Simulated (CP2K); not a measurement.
# A short convergence ladder for MnF2 (Cmm2, 6 atoms in the cell)

```
MnF2
1.0
    4.84565     0.00000     0.00000
    0.00000     4.84565     0.00000
    0.00000     0.00000     3.29345
Mn F
2 4
Direct
  0.00000   0.00000   0.01518
  0.50000   0.50000   0.50000
  0.30500   0.30500   0.00000
  0.80500   0.19500   0.50000
  0.19500   0.80500   0.50000
  0.69500   0.69500   0.00000
```
Moments meant for the start (each program seeds them in its own way; μB, in the order of the atoms Mn Mn F F F F): 5.0 -5.0 0.0 0.0 0.0 0.0.

Base method: LDA (Pade form), GPW, DZVP-MOLOPT-SR-GTH basis, GTH-PADE potentials (GTH_POTENTIALS) (CP2K).

Base settings: UKS = T; CUTOFF = 600 Ry; REL_CUTOFF = 50 Ry; SMEAR/METHOD = FERMI_DIRAC; ELECTRONIC_TEMPERATURE = 232.09 K; KPOINTS/SCHEME = MONKHORST-PACK 2 2 3; GAMMA_CENTERED = T; XC_FUNCTIONAL = PADE; Mn1/BASIS_SET = DZVP-MOLOPT-SR-GTH; Mn1/POTENTIAL = GTH-PADE-q15.

**The setting rel cutoff**

The mesh stays at the base's, so the ladder's end is converged at best in this setting alone.

| REL_CUTOFF | largest difference of a force vector from the last step's (eV/Å) |
|---|---|
| 30 Ry | 0.043 |
| 40 Ry | 0.000 |
| 50 Ry | 0.000 |
| 100 Ry | 0.000 |

Coarsest REL_CUTOFF that holds the forces within 0.01 eV/Å of the last step, with all finer ones: 40 Ry; the step before is off by 0.043 eV/Å.

On the base run: the starting cell has typed, rounded lattice constants, without a prior relaxation at this level. Its lattice was rescaled by up to half a per cent. One atom was moved a little off its site on purpose. The magnetic order is the one reached from the typed start; others were not searched systematically. Values carry the incompleteness of an atom-centred basis. In the base run, with a pressure of about -5 GPa the cell is away from its equilibrium volume at this level.
